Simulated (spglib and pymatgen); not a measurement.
Space group Cmmm (No. 65); a = 3.914 Å, b = 19.391 Å, c = 3.475 Å, α = β = γ = 90.00°

```tsv
atom	site	symmetry	x	y	z
Sr	4j	m2m	0.5000	0.1012	0.5000
Cu	4i	m2m	0.0000	0.1993	0.0000
Cu	2a	mmm	0.0000	0.0000	0.0000
O	4i	m2m	0.0000	0.2969	0.0000
O	4i	m2m	0.0000	0.1020	0.0000
O	2b	mmm	0.0000	0.5000	0.0000
```

Q: With the formal charges Sr +2, Cu +2, O -2, give the electrostatic site potentials and the Ewald energy per formula unit.

A: Ewald energy -222.37 eV per Sr2Cu3O5 (-21455 kJ/mol). Potentials: Sr (4j) -19.30 V, Cu (4i) -25.40 V, Cu (2a) -23.93 V, O (4i at 0.000, 0.297, 0.000) 21.90 V, O (4i at 0.000, 0.102, 0.000) 21.73 V, O (2b) 21.78 V (zero of potential: the cell average). This is the point-charge term alone, without repulsion, polarisation or covalency.

Structure: Materials Project mp-552089, relaxed with DFT. Analysis: spglib and pymatgen, 0.01 Å.
